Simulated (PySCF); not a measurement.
Gas-phase reaction: 2 SiH4 + 5 C4H8 (isobutene) ⇌ 2 H3SiCCH + 4 C4H10 (isobutane)

Computed with PySCF and rigid-rotor harmonic-oscillator thermochemistry at 1 bar. † marks an energy on the PBE0/def2-TZVP geometry and frequencies; other levels use their own. 6-31G* has spherical d functions here. All species are closed-shell singlets. B3LYP is the form with VWN-RPA correlation. The harmonic model lacks anharmonicity and excited electronic states, which grow with temperature; levels with a mode under 35 cm⁻¹ are left out. Internal rotation in C4H8 (isobutene), C4H10 (isobutane) is treated as a harmonic vibration of one conformer, which makes the entropy rough.

ΔH° and ΔS° at 298 K: B3LYP/6-31G* -3 kJ, -151 J/K; B3LYP/def2-TZVP† 9 kJ, -150 J/K; HF/def2-TZVP† -7 kJ, -150 J/K.

### Question
With the heat capacities included, give log10 K (1 bar) at 600, 800, 1000, 1200, 2500 K from B3LYP/6-31G*, B3LYP/def2-TZVP†, HF/def2-TZVP†.

### Answer
```
T (K)  B3LYP/6-31G*  B3LYP/def2-TZVP†  HF/def2-TZVP†
-----  ------------  ----------------  -------------
600            -7.6              -8.6           -7.2
800            -7.6              -8.4           -7.3
1000           -7.6              -8.2           -7.4
1200           -7.6              -8.1           -7.4
2500           -7.4              -7.6           -7.3
```
